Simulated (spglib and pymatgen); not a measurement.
An unreduced description of a crystal follows.

```
PrCo5P3
1.0
   11.78835     3.70755     0.00000
    0.00000     3.70755     0.00000
  -11.78835    -3.70755    10.34958
Co P Pr
20 12 4
Direct
  0.56914   0.57858   0.82685
  0.86094   0.52538   0.06545
  0.77134   0.18698   0.13745
  0.97934   0.31648   0.97495
  0.76334   0.94698   0.88945
  0.35314   0.20908   0.74135
  0.05924   0.02288   0.76125
  0.44634   0.02538   0.15085
  0.27324   0.50268   0.95505
  0.63174   0.07858   0.38945
  0.47154   0.00018   0.65085
  0.56114   0.33858   0.57885
  0.11974   0.83858   0.63745
  0.25304   0.52288   0.45505
  0.21274   0.68698   0.07885
  0.74574   0.81648   0.24135
  0.88614   0.50018   0.56545
  0.70074   0.44698   0.32685
  0.58674   0.70908   0.47495
  0.07944   0.00268   0.26125
  0.47434   0.62358   0.27705
  0.02254   0.87868   0.08035
  0.69594   0.40198   0.77705
  0.75434   0.14688   0.58035
  0.85814   0.90198   0.43925
  0.95444   0.61798   0.25155
  0.57814   0.37868   0.13595
  0.37804   0.90758   0.46475
  0.63654   0.12358   0.93925
  0.30994   0.64688   0.63595
  0.16764   0.11798   0.96475
  0.16484   0.40758   0.75155
  0.44924   0.81268   0.94105
  0.04904   0.21288   0.44105
  0.28344   0.31268   0.27525
  0.88324   0.71288   0.77525
```

Find the space group, the conventional cell and the occupied Wyckoff positions.

Orthorhombic, point group mmm, Pearson symbol oP36; the primitive cell holds 36 atoms. Sites, in one of the equivalent choices of origin:

Space group Pnma (No. 62); a = 11.7883 Å, b = 3.7075 Å, c = 10.3496 Å, α = β = γ = 90.00°

```
atom  site  symmetry       x       y       z
----  ----  --------  ------  ------  ------
Pr      4c       .m.  0.2001  0.2500  0.9171
Co      4c       .m.  0.0126  0.7500  0.2927
Co      4c       .m.  0.4899  0.2500  0.4031
Co      4c       .m.  0.1742  0.2500  0.2207
Co      4c       .m.  0.1963  0.2500  0.6168
Co      4c       .m.  0.4342  0.2500  0.0313
P       4c       .m.  0.1108  0.2500  0.4189
P       4c       .m.  0.3659  0.2500  0.2222
P       4c       .m.  0.1052  0.7500  0.1066
```

Structure: Materials Project mp-1204625, relaxed with DFT. Analysis: spglib and pymatgen, 0.01 Å.
